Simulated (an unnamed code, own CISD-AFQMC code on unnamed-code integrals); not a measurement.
AlCl, SMILES `[Al][Cl]` (excited triplet) (charge 0, multiplicity 3). This triplet is an excited state, 2.96 eV above the relaxed singlet at the level composite: frozen-core CCSD(T) with HF/cc-pV5Z and the correlation energy extrapolated as X^-3 from cc-pVQZ and cc-pV5Z, plus CCSDT(Q) minus CCSD(T) in cc-pVTZ // B3LYP-D3(BJ)/def2-TZVP (unnamed code).

Cartesian coordinates (Å):
```xyz
2

Al     1.0627     0.0000     0.0000
Cl    -1.0627     0.0000     0.0000
```
Charge 0, spin multiplicity 3.

Frozen-core energies in cc-pVDZ from the unnamed code at a geometry from B3LYP-D3(BJ)/def2-TZVP; the HF reference has <S^2> = 2.00 and the T1 diagnostic is 0.017.

| level | energy (Ha) |
|---|---|
| HF | -701.40493 |
| MP2 | -701.56176 |
| CCSD | -701.57820 |

Q: Estimate the energies of CCSD(T), CCSDT, CCSDT(Q), phaseless AFQMC, CISD trial (own CISD-AFQMC code on the unnamed code integrals; ±0.22 mHa) and CCSDTQ, and give each level's difference from CCSDTQ.

A: 
| level | energy (Ha) | difference from CCSDTQ (mHa) |
|---|---|---|
| MP2 | -701.56176 | 21.37 |
| CCSD | -701.57820 | 4.92 |
| CCSD(T) | -701.58218 | 0.94 |
| CCSDT | -701.58274 | 0.39 |
| CCSDT(Q) | -701.58314 | -0.02 |
| phaseless AFQMC, CISD trial (own CISD-AFQMC code on the unnamed code integrals; ±0.22 mHa) | -701.58302 | 0.10 |
| CCSDTQ | -701.58313 | 0.00 |
